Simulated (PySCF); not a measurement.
Gas-phase reaction: SnHF₃ + 2 H₂ → SnH₂ + 3 HF

Energies from PySCF (xtb for GFN2), thermal terms from the rigid-rotor harmonic-oscillator model, ideal gas at 1 bar. † marks an energy on the PBE0/def2-TZVP geometry and frequencies; other levels use their own. MP2 and CCSD(T) freeze the core. All species are closed-shell singlets. Sn: scalar-relativistic def2 core potential, no spin-orbit coupling. SnHF₃, SnH₂: computed as isolated molecules; such fragments, hydroxides, amides, oligomers or adducts are transient or little studied in the gas. MP2 isn't extrapolated to the basis-set limit; its ΔH°(298 K) is 234.9 kJ in def2-SVP and 209.0 kJ in def2-TZVPP. CCSD(T) isn't extrapolated to the basis-set limit; its ΔH°(298 K) is 202.6 kJ in def2-SVP and 200.9 kJ in def2-TZVPP. The harmonic model lacks anharmonicity and excited electronic states, which grow with temperature; levels with a mode under 35 cm⁻¹ are left out.

```json
[
 {"level": "BLYP/def2-TZVP†", "ΔE electronic, kJ": "213", "ΔH°(298 K), kJ": "229", "ΔS°(298 K), J/K": "177", "ΔG°(2500 K), kJ": "-155"},
 {"level": "CCSD(T)/def2-TZVPP†", "ΔE electronic, kJ": "185", "ΔH°(298 K), kJ": "201", "ΔS°(298 K), J/K": "177", "ΔG°(2500 K), kJ": "-183"},
 {"level": "GFN2-xTB", "ΔE electronic, kJ": "94", "ΔH°(298 K), kJ": "114", "ΔS°(298 K), J/K": "153", "ΔG°(2500 K), kJ": "-199"},
 {"level": "HF/def2-TZVP†", "ΔE electronic, kJ": "192", "ΔH°(298 K), kJ": "208", "ΔS°(298 K), J/K": "177", "ΔG°(2500 K), kJ": "-176"},
 {"level": "M06-2X/def2-TZVP†", "ΔE electronic, kJ": "254", "ΔH°(298 K), kJ": "270", "ΔS°(298 K), J/K": "177", "ΔG°(2500 K), kJ": "-114"},
 {"level": "MP2/def2-TZVPP†", "ΔE electronic, kJ": "193", "ΔH°(298 K), kJ": "209", "ΔS°(298 K), J/K": "177", "ΔG°(2500 K), kJ": "-175"},
 {"level": "PBE/def2-SVP", "ΔE electronic, kJ": "222", "ΔH°(298 K), kJ": "236", "ΔS°(298 K), J/K": "174", "ΔG°(2500 K), kJ": "-141"},
 {"level": "PBE/def2-TZVP†", "ΔE electronic, kJ": "212", "ΔH°(298 K), kJ": "228", "ΔS°(298 K), J/K": "177", "ΔG°(2500 K), kJ": "-156"},
 {"level": "PBE0/def2-SVP†", "ΔE electronic, kJ": "180", "ΔH°(298 K), kJ": "196", "ΔS°(298 K), J/K": "177", "ΔG°(2500 K), kJ": "-188"}
]
```
ΔH° is lowest at GFN2-xTB and highest at M06-2X/def2-TZVP†. No reference value is set beside these.
